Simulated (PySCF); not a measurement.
Gas-phase reaction: 2 HPO2 + H2 → 2 PO + 2 H2O

Energies from PySCF (xtb for GFN2), thermal terms from the rigid-rotor harmonic-oscillator model, ideal gas at 1 bar. † marks an energy on the PBE0/def2-TZVP geometry and frequencies; other levels use their own. CCSD(T) freezes the core. 6-31G* has spherical d functions here. Open shells (unrestricted): PO (multiplicity 2, electronic degeneracy 4); the rest are closed-shell singlets. GFN2 has no spin-polarisation term. Spin-orbit splitting is ignored; it lowers the true energy and changes the entropy of PO. B3LYP is the form with VWN-RPA correlation. HPO2: computed as isolated molecules; such fragments, hydroxides, amides, oligomers or adducts are transient or little studied in the gas. CCSD(T) isn't extrapolated to the basis-set limit; its ΔH°(298 K) is 317.7 kJ in def2-SVP and 368.0 kJ in def2-TZVPP. The harmonic model lacks anharmonicity and excited electronic states, which grow with temperature; levels with a mode under 35 cm⁻¹ are left out. Internal rotation in HPO2 is treated as a harmonic vibration of one conformer, which makes the entropy rough.

ΔH° and ΔS° at 298 K: B3LYP/6-31G* 387 kJ, 171 J/K; BLYP/def2-TZVP† 373 kJ, 171 J/K; CCSD(T)/def2-TZVPP† 368 kJ, 171 J/K; GFN2-xTB 440 kJ, 169 J/K; HF/6-31G* 303 kJ, 174 J/K; HF/def2-TZVP† 310 kJ, 171 J/K.

With the heat capacities included, give log10 K (1 bar) at 500, 600, 1200, 1800, 2000 K from B3LYP/6-31G*, BLYP/def2-TZVP†, CCSD(T)/def2-TZVPP†, GFN2-xTB, HF/6-31G*, HF/def2-TZVP†.


| T (K) | B3LYP/6-31G* | BLYP/def2-TZVP† | CCSD(T)/def2-TZVPP† | GFN2-xTB | HF/6-31G* | HF/def2-TZVP† |
|---|---|---|---|---|---|---|
| 500 | -31.5 | -30.1 | -29.5 | -37.2 | -22.6 | -23.5 |
| 600 | -24.8 | -23.6 | -23.2 | -29.6 | -17.3 | -18.1 |
| 1200 | -8.3 | -7.7 | -7.5 | -10.8 | -4.5 | -5.0 |
| 1800 | -3.0 | -2.6 | -2.4 | -4.7 | -0.4 | -0.8 |
| 2000 | -2.0 | -1.6 | -1.5 | -3.5 | 0.4 | 0.1 |
